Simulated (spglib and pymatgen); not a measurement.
# Ti5CuSb2 structure problem

```cif
data_Cu4Sb8Ti20
_chemical_formula_sum 'Ti20 Cu4 Sb8'
_space_group_name_H-M_alt 'I4/mcm'
_space_group_IT_number 140
_space_group_name_Hall '-I 4 2c'
_cell_length_a 10.41233
_cell_length_b 10.41233
_cell_length_c 5.12071
_cell_angle_alpha 90.000
_cell_angle_beta 90.000
_cell_angle_gamma 90.000
loop_
_atom_site_label
_atom_site_type_symbol
_atom_site_symmetry_multiplicity
_atom_site_Wyckoff_symbol
_atom_site_fract_x
_atom_site_fract_y
_atom_site_fract_z
_atom_site_occupancy
Ti1 Ti 16 k 0.21398 0.07414 0.00000 1
Ti2 Ti 4 b 0.00000 0.50000 0.25000 1
Cu1 Cu 4 a 0.00000 0.00000 0.25000 1
Sb1 Sb 8 h 0.16388 0.33612 0.00000 1
```

**Question.** Compute the powder pattern for Cu Kα radiation (λ = 1.54184 Å).

**Answer.** Simulated powder pattern, Cu Kα, λ = 1.54184 Å (kinematic, ideal powder, no thermal factors, no anomalous dispersion; the 30 strongest lines at most, above 1 %, up to 2θ = 90°):

```
2θ (°)  I/Imax (%)          hkl
------  ----------  -----------
24.18          4.9        (220)
25.86           59        (211)
27.08           15        (310)
35.05           21        (002)
35.69           20        (321)
36.62           21        (330)
38.67           36        (420)
39.21           41        (202)
39.80          100        (411)
43.03           12        (222)
49.96           14        (402)
50.45           22        (521)
51.15          8.9        (530)
51.59           22        (332)
52.75          7.9        (600)
57.51          6.7        (213)
63.14          4.6  (710)+(550)
63.52          4.9        (532)
66.07           21        (413)
67.66          6.1        (622)
68.06          6.4        (721)
68.65          4.9        (730)
74.05          6.2        (004)
74.09          7.0        (523)
74.31          9.4  (712)+(552)
75.61           14        (642)
75.99           11  (811)+(741)
77.84          5.8        (660)
83.28          5.6        (802)
86.82          6.0        (424)
```

The structure is the DFT-relaxed one (GGA, GGA+U or r2SCAN) of Materials Project entry mp-13020. Analysis: spglib and pymatgen, 0.01 Å.
